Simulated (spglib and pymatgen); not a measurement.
## Ho$_{2}$As$_{7}$Rh$_{12}$: a form to analyse

A powder of Ho2As7Rh12 is trigonal.

Simulated powder pattern, Cu Kα, λ = 1.54184 Å (kinematic, ideal powder, no thermal factors, no anomalous dispersion; the 18 strongest lines at most, above 1 %, up to 2θ = 90°):

```tsv
2θ (°)	I/Imax (%)
36.08	100
36.35	9.7
39.12	7.4
42.22	6.7
44.69	14
46.22	6.9
46.61	17
48.52	5.7
48.74	25
52.15	6.1
58.91	4.4
62.11	6.4
64.69	5.7
69.73	14
71.23	5.1
79.50	9.6
82.69	8.6
85.66	3.5
```

**Question.** Index the lines and give the lattice centring and cell parameters.

**Answer.** Centring P, a = 9.886 Å, b = 9.886 Å, c = 3.897 Å, α = 90.00°, β = 90.00°, γ = 120.00°. Lines: 36.08° (2 1 -3 1)+(3 -2 -1 1), 36.35° (2 2 -4 0), 39.12° (3 0 -3 1)+(0 3 -3 1), 42.22° (4 0 -4 0), 44.69° (4 -1 -3 1)+(1 3 -4 1), 46.22° (3 2 -5 0)+(2 3 -5 0), 46.61° (0002), 48.52° (0 4 -4 1)+(4 0 -4 1), 48.74° (1 4 -5 0)+(4 1 -5 0), 52.15° (3 2 -5 1)+(5 -3 -2 1), 58.91° (0 5 -5 1)+(5 0 -5 1), 62.11° (6 -4 -2 1)+(4 2 -6 1), 64.69° (0 4 -4 2)+(4 0 -4 2), 69.73° (1 4 -5 2)+(5 -1 -4 2), 71.23° (7 -3 -4 1)+(4 3 -7 1), 79.50° (3 -2 -1 3)+(2 1 -3 3), 82.69° (5 3 -8 1)+(8 -5 -3 1), 85.66° (1 7 -8 0)+(7 1 -8 0). The structure behind the pattern has space group P-3 (No. 147); the lines alone need not fix it.

Structure: Materials Project mp-1224190, relaxed with DFT. Analysis: spglib and pymatgen, 0.01 Å.
